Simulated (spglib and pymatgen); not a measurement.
## Ce(BRh)4 in P4₂/nmc

Space group P4₂/nmc, origin choice 1 (No. 137); a = 5.352 Å, b = 5.352 Å, c = 7.507 Å, α = 90.00°, β = 90.00°, γ = 90.00°

```tsv
atom	site	symmetry	x	y	z
Ce	2a	-4m2	0.0000	0.0000	0.0000
B	8g	.m.	0.3327	0.0000	0.3488
Rh	8g	.m.	0.0000	0.2511	0.3551
```

**Question.** How many optical modes are there at Γ, of which symmetry, and which show in IR and Raman spectra?

**Answer.** Point group 4/mmm, 18 atoms in the primitive cell, 54 modes. Γ = 4A1g + 2A2g + 5B1g + 2B2g + 7Eg + 2A1u + 5A2u + 2B1u + 4B2u + 7Eu. Acoustic: A2u + Eu. IR active: 4A2u + 6Eu. Raman active: 4A1g + 5B1g + 2B2g + 7Eg. Silent: 2A2g + 2A1u + 2B1u + 4B2u. (Labels as in phonopy's character tables, standard setting.)

The structure is the DFT-relaxed one (GGA, GGA+U or r2SCAN) of Materials Project entry mp-1106048. By spglib and pymatgen, symprec 0.01 Å.
